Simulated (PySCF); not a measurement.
Gas-phase reaction: 2 c-Si3H6 ⇌ 2 SiH + i-Si4H10

Energies from PySCF, thermal terms from the rigid-rotor harmonic-oscillator model, ideal gas at 1 bar. † marks an energy on the PBE0/def2-TZVP geometry and frequencies; other levels use their own. 6-31G* has spherical d functions here. Open shells (unrestricted): SiH (multiplicity 2, electronic degeneracy 4); the rest are closed-shell singlets. Spin-orbit splitting is ignored; it lowers the true energy and changes the entropy of SiH. B3LYP is the form with VWN-RPA correlation. c-Si3H6: computed as isolated molecules; such fragments, hydroxides, amides, oligomers or adducts are transient or little studied in the gas. The harmonic model lacks anharmonicity and excited electronic states, which grow with temperature; levels with a mode under 35 cm⁻¹ are left out. Internal rotation in i-Si4H10 is treated as a harmonic vibration of one conformer, which makes the entropy rough.

ΔH° and ΔS° at 298 K: B3LYP/6-31G* 325 kJ, 198 J/K; B3LYP/def2-TZVP† 333 kJ, 191 J/K; BLYP/def2-TZVP† 324 kJ, 191 J/K; HF/6-31G* 188 kJ, 207 J/K.

Task: With the heat capacities included, give log10 K (1 bar) at 600, 1000, 1200, 1400, 1600 K from B3LYP/6-31G*, B3LYP/def2-TZVP†, BLYP/def2-TZVP†, HF/6-31G*.

Result: 
```csv
T (K),B3LYP/6-31G*,B3LYP/def2-TZVP†,BLYP/def2-TZVP†,HF/6-31G*
600,-18.0,-19.0,-18.3,-5.5
1000,-6.8,-7.5,-7.1,1.0
1200,-4.0,-4.7,-4.3,2.6
1400,-2.0,-2.6,-2.3,3.7
1600,-0.5,-1.1,-0.8,4.6
```
